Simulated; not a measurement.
# Stack of Al2SSe under H-SiSi-F chair, unshifted in a perpendicular field, part 2 of 4

What dipole does a perpendicular field induce in the stack of Al2SSe under H-SiSi-F chair, unshifted, and does the gap follow? A positive field points along +c.

Plane-wave DFT, r2SCAN-D4, built-in PAW (the session's first sound run).

So far. Step 2 (Relaxing the slab): The lattice constant a goes from 3.676 to 3.757 Å.

### Step 3. Single point, field 0

A sawtooth potential applies the field, turning back in the middle of the vacuum. With the dipole correction the typed value is the field outside the slab. The induced dipole is small, so the SCF threshold is tight.

The cell differs from the one that the last finished run ended in (c 53.241 → 29.119 Å).

File input.yaml:

```yaml
crystal:
  lattice:
    - [3.7574202599, 0.0, 0.0]
    - [-1.87871013, 3.2540213978, 0.0]
    - [0.0, 0.0, 29.1185586465]
  atoms:
    - { symbol: Se, position: [0.3333333333, 0.6666666667, 0.3090812327] }
    - { symbol: Al, position: [0.0, 0.0, 0.3481008465] }
    - { symbol: Al, position: [0.0, 0.0, 0.4365484903] }
    - { symbol: S, position: [0.3333333333, 0.6666666667, 0.4690783229] }
    - { symbol: F, position: [0.6666666667, 0.3333333333, 0.5583342442] }
    - { symbol: Si, position: [0.6666666667, 0.3333333333, 0.6133764977] }
    - { symbol: Si, position: [0.3333333333, 0.6666666667, 0.6396837844] }
    - { symbol: H, position: [0.3333333333, 0.6666666667, 0.6909187673] }
kpoints:
  mp_grid: { grid: [18, 18, 1] }
  band_path:
    path: [[0, 0, 0], [0.5, 0, 0], [0.33333333, 0.33333333, 0], [0, 0, 0]]
    npoints: 16
hamiltonian:
  xc: r2scan
  dispersion: d4
scf:
  occupations: { method: fermi_dirac, width: 0.05 }
  convergence: { dr2_threshold: 1.0e-10 }
efield:
  axis: 3
  dipole_correction: true
  ramp_position: 0.97
  ramp_width: 0.06
  amplitude: 0
output:
  dos: { projected: true, e_range: [-6, 5] }
  bader: true
  write_potential: true
  write_density: true
  volumetric_format: npy
  elf: true
```

Started as:

```console
dft run input.yaml --threads 4 --pin off --max-ram 6144MiB --backend cpu --events-out ev --progress --plain --runs-dir out
```

Numbers of over 12 decimals in the logs are rounded to 6 here.

What it wrote:

```text
[...]
Crystal: 8 atoms, lattice volume = 356.025 Å³
Basis set: ecut = 500 eV, 8999 PW (Γ), exchange–correlation on 120×120×864 points (64 copies of the dense FFT grid, shifted against one another)
Bands: 30, of which v1, the nominal top of the filled ones, is band 22 counted from 1 (21 counted from 0)
Symmetry: 6 space group operations
[...]
k-points: 37 of 324 (time reversal used)
[...]
SCF iter   1: F=—  HF=-9573.246958 eV  |F-HF|=—  |Δ(HF+E_count)|=         —  Δρ=3.46e-3  dr2=1.26e-1  dr2_τ=1.04e-1  ethr=1.77e-3  p=0.037 e·Å  D=1.88e-2 V/Å  ΔV_dip=-0.55 eV  dr2_dipole=2.61e-2  V_vac-E_F(+/−)=3.92/4.47 eV  ⟨swp⟩=10.4  Hψ=7022  notcnv=0  defer=12
efield: sawtooth ramp at fractional position 0.9700 (set: `efield.ramp_position`, or a place that a band, a saddle search or an elastic batch's reference lends), width 0.0600; the density the first Hamiltonian is built on has a dipole p = 0.037 e·Å; the dipole correction subtracts the counter field D = 1.88e-2 V/Å, which shifts the + side's vacuum level by -0.55 eV against the − side's; the planar-averaged density in the ramp window peaks in size at 4.5e-6 e/Å³
[...]
SCF iter   2: F=—  HF=-9573.310022 eV  |F-HF|=—  |Δ(HF+E_count)|=   6.31e-2  Δρ=3.22e-3  dr2=1.14e-1  dr2_τ=2.08e-3  ethr=2.87e-4  p=0.197 e·Å  D=1.00e-1 V/Å  ΔV_dip=-2.92 eV  dr2_dipole=3.59e-2  V_vac-E_F(+/−)=2.99/5.91 eV  ⟨swp⟩=4.1  Hψ=2609  notcnv=0  defer=87
[...]
SCF iter  14: F=-9573.287767 eV  HF=-9573.287767 eV  |F-HF|=1.27e-11  |Δ(HF+E_count)|=  3.64e-11  Δρ=3.52e-8  dr2=2.30e-11  dr2_τ=2.52e-13  ethr=1.00e-12  p=0.136 e·Å  D=6.91e-2 V/Å  ΔV_dip=-2.01 eV  dr2_dipole=9.41e-12  V_vac-E_F(+/−)=3.35/5.36 eV  ⟨swp⟩=11.9  Hψ=4380  notcnv=0
SCF 1 converged in 14 iterations: F = -9573.287767 eV  dr2 = 2.30e-11
[...]
NSCF: frozen V_eff on 49 k-points
efield: sawtooth ramp at fractional position 0.9700 (kept from the solve that this one continues, or follows in the run), width 0.0600; the density the first Hamiltonian is built on has a dipole p = 0.136 e·Å; the dipole correction subtracts the counter field D = 6.91e-2 V/Å, which shifts the + side's vacuum level by -2.01 eV against the − side's; the planar-averaged density in the ramp window peaks in size at 7.7e-7 e/Å³
[...]
SCF converged after 14 iterations
Free energy (F): -9573.287767 eV
[...]
Internal energy: -9573.287767 eV  (E = F + TS)
E sigma→0 (E₀):  -9573.287767 eV
Entropy (-TS):   -0.000000 eV (-0.000 meV/atom)
Fermi energy:    -0.161100 eV
Dipole field:    D = 0.069117 V/Å  (p = 0.135988 e·Å, saw-weighted, corrected)
Work function:   Φ+ = 3.3478 eV   Φ− = 5.3604 eV
Levels:          The Fermi level and band energies are counted from a zero that moves with the ramp; work functions are not
[...]
--- Band table (eV; the first three rows and the last of 37) ---
  k-point 0: bands = [... 18 lower, -1.8136, -1.4604, -1.4604, -1.0047, 0.3404, 2.2039, 2.6721, 2.6721, ... 4 higher]
  k-point 1: bands = [... 18 lower, -1.8589, -1.7801, -1.5410, -0.9587, 0.4964, 2.3797, 2.6271, 2.8295, ... 4 higher]
  k-point 2: bands = [... 18 lower, -2.4715, -1.9837, -1.7484, -0.8886, 0.7444, 2.4798, 2.7850, 3.2644, ... 4 higher]
  k-point 36: bands = [... 18 lower, -4.7815, -3.3107, -2.5719, -1.8269, 1.5683, 2.3305, 3.2951, 3.9673, ... 4 higher]
--- Bader charges: 8 sites ---
  site symbol  charge [e]  shift [e] shared [e]
     0     Se     -1.4948     0.0004    -1.4974
     1     Al      1.8820     0.0036     1.5096
     2     Al      1.9524     0.0050     1.5761
     3      S     -1.5546     0.0000    -1.5699
     4      F     -0.8780     0.0023    -0.8780
     5     Si      0.7874     0.0377     0.7874
     6     Si      0.7228     0.0445     0.7228
     7      H     -0.6506     0.0045    -0.6506
  maxima off the nuclei: 2, with 0.7664 electrons
  on the straight line to a nucleus their density falls by 8.4e-4 to 2.8e-3 of itself; PAW files or a low cutoff
  can make one that falls by little (a run on other files and one at a higher cutoff tell): if they did, read the shared
  charge, to which what the maxima have on the atom's side is counted
  estimated error of the sums over rays = 6.1e-4 e
```

It took 84 s on 4 threads of Intel Xeon Platinum 8259CL at 2.50GHz (Skylake/Cascade Lake), shared host; peak memory 1.7 GiB.

The column dr2 measures how far the density is from self-consistency, as an energy; F and HF (Harris–Foulkes) agree once it is small.

Numbers from this step:

```
dipole along the normal            : 0.1360 e·Å
gap along the path                 : 1.184 eV
smallest direct gap along the path : 1.345 eV
step between the vacuum levels     : -2.013 eV
ionisation energy, upper face      : 4.030 eV
electron affinity, upper face      : 2.846 eV
ionisation energy, lower face      : 6.043 eV
gap, the smaller of path and mesh  : 1.184 eV
```

Running mean over a fixed 2.6 Å (it still follows the layers) of the planar mean; the ramp of the sawtooth is left out. Table of electron's electrostatic potential energy less the Fermi level by z:

```csv
z (Å),electron's electrostatic potential energy less the Fermi level (eV)
3.5,5.36
4.0,5.36
4.5,5.36
5.0,5.36
5.5,5.35
6.0,5.33
6.5,5.21
7.0,4.68
7.5,3.30
8.0,1.48
8.5,-0.762
9.0,-2.55
9.5,-3.62
10.0,-3.20
10.5,-2.02
11.0,-0.981
11.5,-0.773
12.0,-1.57
12.5,-3.19
13.0,-4.37
13.5,-3.88
14.0,-2.32
14.5,-0.241
15.0,1.42
15.5,2.15
16.0,1.57
16.5,-0.826
17.0,-4.13
17.5,-6.63
18.0,-7.73
18.5,-7.63
19.0,-6.11
19.5,-3.29
20.0,-0.290
20.5,1.79
21.0,2.58
21.5,3.05
22.0,3.29
22.5,3.34
23.0,3.35
23.5,3.35
24.0,3.35
24.5,3.35
25.0,3.35
25.5,3.35
26.0,3.35
```

The density of states has structure finer than the step of the table below, so its rows give means over 0.25 eV, whole bins alone (the curve runs from -6 to 2.49 eV). Peaks (eV: height): -5.920: 7.89, -5.830: 8.64, -4.840: 13.5, -4.100: 7.32, -3.660: 7.08, -3.130: 6.87, -2.880: 6.86.

The density of states by energy, zero at the Fermi level of the run, which the smearing sets inside the gap; means over each step:

```csv
energy (eV),density of states (states/eV a cell)
-5.75,2.28
-5.50,0.709
-5.25,0.714
-5.00,0.976
-4.75,6.32
-4.50,2.91
-4.25,3.46
-4.00,5.08
-3.75,5.01
-3.50,4.15
-3.25,4.65
-3.00,4.87
-2.75,5.30
-2.50,4.16
-2.25,1.43
-2.00,1.22
-1.75,1.24
-1.50,2.64
-1.25,1.37
-1.00,1.28
-0.75,2.19
-0.50,0
-0.25,0
0.00,0
0.25,0
0.50,0.0472
0.75,0.335
1.00,1.70
1.25,1.58
1.50,1.51
1.75,2.57
2.00,3.84
2.25,2.91
```

Projected DOS per atom over height of the atomic layer and energy from the Fermi level. Layers: Se Al Al S F Si Si H from below.

Ten even steps from '_' (0.00 states/eV) to '@' (2.42 states/eV), each cell a mean:
```
__....____--..__
....::..__--..__
____..____::____
__________--..__
__________..____
________________
________________
________________
::....::________
........________
..::::..________
::__________..__
==________....__
@@..__==__..::__
**..__**__..::__
--....%%__....__
==::::##__....__
::....==__..::__
______::::::++::
______..________
..______________
----::::____....
```
Columns: height of the atomic layer (Å) from 9 to 20.1 (not evenly spaced); rows upwards: energy from the Fermi level (eV) from -5.96 to 2.5.

The electronic bands at the labelled points (eV, zero at the Fermi level of the run, which the smearing sets inside the gap):

```csv
point,band 19,band 20,band 21,band 22,band 23,band 24,band 25,band 26
Γ,-1.65,-1.30,-1.30,-0.84,0.50,2.37,2.83,2.83
halfway,-3.15,-2.30,-2.26,-0.76,1.08,2.35,2.55,3.37
M,-2.85,-2.79,-2.62,-1.67,0.82,1.48,1.89,2.71
halfway,-3.86,-3.35,-2.51,-1.62,1.91,2.04,2.78,3.87
K,-4.62,-3.15,-2.41,-1.67,1.73,2.49,3.46,4.13
halfway,-3.09,-3.02,-2.88,-0.80,1.72,2.90,3.17,4.04
Γ,-1.65,-1.30,-1.30,-0.84,0.50,2.37,2.83,2.83
```

ELF in the ca plane at fractional y = 0.667, with atoms of Se and S and Si and H within 0.2 Å of it. It is the smooth field of the valence electrons, not physical close to the nuclei.

Ten even steps from '0' (0.00 × 1e-1) to '9' (9.99 × 1e-1), each cell a mean:
```
00000000123444335664234432000133114776310000
00000000001122236774212110000243113565200000
00000001234555334653245543100132114776411110
00000135677777532322467777520010026888544676
00001357887777631001578888851000026876468999
00002478885367630002577348973000025542389999
00012578873146630002675028984000024323399999
00002478885467630002577458973000025642389999
00001357887777631111478888750000026886468999
00000124567777533332367776410011026888533565
```
Columns run along c (16.0 Å, from fractional 0.18 to 0.73 of the cell), rows up along a (3.8 Å). Atoms in or near the plane, at fractional coordinates: Se at (0.31, 0.33), S at (0.47, 0.33), Si at (0.64, 0.33), H at (0.69, 0.33).

Valence density in the ca plane at fractional y = 0.667, with atoms of Se and S and Si and H within 0.2 Å of it. It is the smooth field of the valence electrons, not physical close to the nuclei.

Values in units of 1e-1 e/Å³, 6 rows by 16 columns, each cell a mean:
```
1.0 1.3 1.1 0.3 0.7 1.1 2.1 1.8 0.3 0.1 0.0 0.0 0.0 0.0 0.0 0.0
0.9 1.6 1.7 0.4 0.6 1.0 2.3 2.1 0.5 0.1 0.0 0.0 0.0 0.0 0.0 0.0
0.7 3.8 7.1 1.8 0.2 0.5 3.0 3.5 2.2 0.6 0.0 0.0 0.0 0.0 0.0 0.0
0.6 6.3 8.0 4.2 0.2 0.3 2.6 2.2 9.0 2.6 0.1 0.0 0.0 0.0 0.0 0.0
0.6 5.9 9.3 3.6 0.2 0.3 2.8 2.8 6.4 1.8 0.0 0.0 0.0 0.0 0.0 0.0
0.7 2.8 4.7 1.1 0.3 0.6 2.8 3.2 1.3 0.3 0.0 0.0 0.0 0.0 0.0 0.0
```
Columns run along c (16.0 Å, from fractional 0.39 to 0.94 of the cell), rows up along a (3.8 Å). Atoms in or near the plane, at fractional coordinates: S at (0.47, 0.33), Si at (0.64, 0.33), H at (0.69, 0.33).

Electrostatic potential energy in the ca plane at fractional y = 0.667, with atoms of Se and S and Si and H within 0.2 Å of it. With pseudopotentials it is smooth inside the atoms' cores, unlike the true potential.

Ten even steps from '0' (-39 eV) to '9' (5 eV), each cell a mean:
```
99999999999988788998878899999999988788999999
99999999999987788998778899999999987788999999
99999999999888888998888899999999988888899999
99999999987778889999888789999999988877789999
99999999864457899999985336999999998642478899
99999999746645899999961002899999997400046479
99999999657755899999950111799999987200034059
99999999745645899999972003899999997400057589
99999999864457899999986447999999998753578999
99999999998888889999888889999999988888889999
```
Columns run along c (16.0 Å, from fractional 0.18 to 0.73 of the cell; values clipped at the 3rd and 97th percentile), rows up along a (3.8 Å). Atoms in or near the plane, at fractional coordinates: Se at (0.31, 0.33), S at (0.47, 0.33), Si at (0.64, 0.33), H at (0.69, 0.33).

The gap is 1.18 eV, with the valence edge 4.03 eV and the conduction edge 2.85 eV under the upper vacuum level.

### Step 4. Single point, field 0.1 V/Å

input.yaml, as its differences from that of step 3:

```diff
@@ -28,8 +28,6 @@
   dipole_correction: true
-  ramp_position: 0.97
-  ramp_width: 0.06
-  amplitude: 0
+  ramp_position: 0.9317
+  ramp_width: 0.1061
+  amplitude: 0.1
 output:
-  dos: { projected: true, e_range: [-6, 5] }
-  bader: true
   write_potential: true
@@ -37,2 +35 @@
   volumetric_format: npy
-  elf: true
```

What it wrote:

```text
[...]
Crystal: 8 atoms, lattice volume = 356.025 Å³
Basis set: ecut = 500 eV, 8999 PW (Γ), exchange–correlation on 120×120×864 points (64 copies of the dense FFT grid, shifted against one another)
Bands: 30, of which v1, the nominal top of the filled ones, is band 22 counted from 1 (21 counted from 0)
Symmetry: 6 space group operations
[...]
k-point 0: bands = [... 18 lower, -1.9624, -1.3831, -1.3831, -1.1230, 0.4136, 2.0973, 2.7497, 2.7497, ... 4 higher]
  k-point 1: bands = [... 18 lower, -2.0077, -1.7030, -1.4637, -1.0776, 0.5707, 2.2746, 2.7080, 2.9070, ... 4 higher]
  k-point 2: bands = [... 18 lower, -2.3945, -2.1325, -1.6713, -1.0085, 0.8205, 2.5587, 2.6900, 3.3421, ... 4 higher]
  k-point 36: bands = [... 18 lower, -4.6950, -3.4187, -2.7054, -1.9485, 1.4473, 2.4153, 3.3898, 3.8600, ... 4 higher]
[key lines of the parts left out:]
SCF converged after 14 iterations
Free energy (F): -9573.304732 eV
Fermi energy:    -0.184931 eV
Dipole field:    D = 0.103285 V/Å  (p = 0.203214 e·Å, saw-weighted, corrected)
```

It took 39 s on 4 threads; peak memory 1.7 GiB.

The dipole is 0.203 e·Å, 0.0672 e·Å from its value without field, and the gap 1.378 eV.

### Step 5. Atoms held, field -0.1 V/Å

input.yaml, as its differences from that of step 4:

```diff
@@ -30,3 +30,3 @@
   ramp_width: 0.1061
-  amplitude: 0.1
+  amplitude: -0.1
 output:
```

What it wrote:

```text
[...]
Crystal: 8 atoms, lattice volume = 356.025 Å³
Basis set: ecut = 500 eV, 8999 PW (Γ), exchange–correlation on 120×120×864 points (64 copies of the dense FFT grid, shifted against one another)
Bands: 30, of which v1, the nominal top of the filled ones, is band 22 counted from 1 (21 counted from 0)
Symmetry: 6 space group operations
[...]
k-point 0: bands = [... 18 lower, -1.7310, -1.5950, -1.5950, -0.9530, 0.2100, 2.2435, 2.5373, 2.5373, ... 4 higher]
  k-point 1: bands = [... 18 lower, -1.9146, -1.7763, -1.6755, -0.9062, 0.3645, 2.4149, 2.4864, 2.6945, ... 4 higher]
  k-point 2: bands = [... 18 lower, -2.4967, -1.9013, -1.8829, -0.8347, 0.6103, 2.3313, 2.8196, 2.9908, ... 4 higher]
  k-point 36: bands = [... 18 lower, -4.7646, -3.2703, -2.5022, -1.7713, 1.6220, 2.1889, 3.1422, 3.9495, ... 4 higher]
[key lines of the parts left out:]
SCF converged after 13 iterations
Free energy (F): -9573.277556 eV
Fermi energy:    -0.198849 eV
Dipole field:    D = 0.034625 V/Å  (p = 0.068125 e·Å, saw-weighted, corrected)
```

Elapsed: 38 s, on 4 threads; peak memory 1.7 GiB; 2.4 min of CPU time.

The dipole is 0.0681 e·Å, -0.0679 e·Å from its value without field, and the gap 0.998 eV.

### Step 6. Atoms held, field 0.2 V/Å

input.yaml, as its differences from that of step 5:

```diff
@@ -30,3 +30,3 @@
   ramp_width: 0.1061
-  amplitude: -0.1
+  amplitude: 0.2
 output:
```

What it wrote:

```text
[...]
Crystal: 8 atoms, lattice volume = 356.025 Å³
Basis set: ecut = 500 eV, 8999 PW (Γ), exchange–correlation on 120×120×864 points (64 copies of the dense FFT grid, shifted against one another)
Bands: 30, of which v1, the nominal top of the filled ones, is band 22 counted from 1 (21 counted from 0)
Symmetry: 6 space group operations
[...]
k-point 0: bands = [... 18 lower, -2.0845, -1.2723, -1.2723, -1.2146, 0.5202, 2.0166, 2.8584, 2.8607, ... 4 higher]
  k-point 1: bands = [... 18 lower, -2.1298, -1.5923, -1.3530, -1.1697, 0.6782, 2.1951, 2.8212, 3.0180, ... 4 higher]
  k-point 2: bands = [... 18 lower, -2.2841, -2.2545, -1.5608, -1.1014, 0.9293, 2.5831, 2.7062, 3.2726, ... 4 higher]
  k-point 36: bands = [... 18 lower, -4.5748, -3.5018, -2.8091, -2.0430, 1.3526, 2.5336, 3.5174, 3.7686, ... 4 higher]
[key lines of the parts left out:]
SCF converged after 14 iterations
Free energy (F): -9573.328396 eV
Fermi energy:    -0.178455 eV
Dipole field:    D = 0.137229 V/Å  (p = 0.270000 e·Å, saw-weighted, corrected)
```

Run time: 37 s. Hardware: 4 threads; peak memory 1.7 GiB.

The dipole is 0.270 e·Å, 0.134 e·Å from its value without field, and the gap 1.579 eV.

### Step 7. Single point, field -0.2 V/Å

input.yaml, as its differences from that of step 6:

```diff
@@ -30,3 +30,3 @@
   ramp_width: 0.1061
-  amplitude: 0.2
+  amplitude: -0.2
 output:
```

What it wrote:

```text
[...]
Crystal: 8 atoms, lattice volume = 356.025 Å³
Basis set: ecut = 500 eV, 8999 PW (Γ), exchange–correlation on 120×120×864 points (64 copies of the dense FFT grid, shifted against one another)
Bands: 30, of which v1, the nominal top of the filled ones, is band 22 counted from 1 (21 counted from 0)
Symmetry: 6 space group operations
[...]
k-point 0: bands = [... 18 lower, -1.6931, -1.6244, -1.6244, -0.8775, 0.1161, 2.2494, 2.3153, 2.4388, ... 4 higher]
  k-point 1: bands = [... 18 lower, -1.8538, -1.7736, -1.6697, -0.8295, 0.2686, 2.2832, 2.4283, 2.4871, ... 4 higher]
  k-point 2: bands = [... 18 lower, -2.3888, -1.9808, -1.7947, -0.7563, 0.5118, 2.1978, 2.5427, 2.8818, ... 4 higher]
  k-point 36: bands = [... 18 lower, -4.6605, -3.2062, -2.4060, -1.6910, 1.6977, 2.0857, 3.0250, 3.8670, ... 4 higher]
[key lines of the parts left out:]
SCF converged after 14 iterations
Free energy (F): -9573.274171 eV
Fermi energy:    -0.205869 eV
Dipole field:    D = -0.000307 V/Å  (p = -0.000603 e·Å, saw-weighted, corrected)
```

Run time: 39 s. Hardware: 4 threads; peak memory 1.7 GiB.

The dipole is -6.0e-4 e·Å, -0.137 e·Å from its value without field, and the gap 0.824 eV.

### Step 8. Atoms held, field 0.35 V/Å

input.yaml, as its differences from that of step 7:

```diff
@@ -28,6 +28,8 @@
   dipole_correction: true
-  ramp_position: 0.9317
-  ramp_width: 0.1061
-  amplitude: -0.2
+  ramp_position: 0.9115
+  ramp_width: 0.1463
+  amplitude: 0.35
 output:
+  dos: { projected: true, e_range: [-6, 5] }
+  bader: true
   write_potential: true
@@ -35 +37,2 @@
   volumetric_format: npy
+  elf: true
```

What it wrote:

```text
[...]
Crystal: 8 atoms, lattice volume = 356.025 Å³
Basis set: ecut = 500 eV, 8999 PW (Γ), exchange–correlation on 120×120×864 points (64 copies of the dense FFT grid, shifted against one another)
Bands: 30, of which v1, the nominal top of the filled ones, is band 22 counted from 1 (21 counted from 0)
Symmetry: 6 space group operations
[...]
2     Al      1.9769     0.0030     1.6161
     3      S     -1.5463     0.0000    -1.5610
     4      F     -0.8822     0.0023    -0.8822
     5     Si      0.7279     0.0458     0.7279
     6     Si      0.7775     0.0526     0.7775
     7      H     -0.6371     0.0045    -0.6371
  maxima off the nuclei: 2, with 0.7657 electrons
[...]
charge, to which what the maxima have on the atom's side is counted
  estimated error of the sums over rays = 5.8e-4 e
[key lines of the parts left out:]
SCF converged after 16 iterations
Free energy (F): -9573.376375 eV
Fermi energy:    -0.159544 eV
Dipole field:    D = 0.187870 V/Å  (p = 0.369637 e·Å, saw-weighted, corrected)
```

Elapsed: 90 s, on 4 threads; peak memory 1.7 GiB; 5.9 min of CPU time.

The dipole is 0.370 e·Å, 0.234 e·Å from its value without field, and the gap 1.785 eV.

[end of part 2 of 4]

[Logs are printed without paths, hosts, clocks, repeated set-up lines and the standing remarks that a program may print on its own settings, such as how far it seeks lower states.]

[Hosts, paths, dates, database ids (printed as entryN), source tags and the programs' standing remarks are cut or masked in the printed files.]

[Maps of the electrostatic potential energy from the program leave out the sawtooth potential of an applied field or a dipole correction, so their vacuum need not be flat; planar profiles and work functions include it.]

[The density of states shown here was stored with 400 of the rows of the run's finer table, so its peaks can read low, often by over a quarter, or be missed, and its means over a window can be off by a tenth or more.]
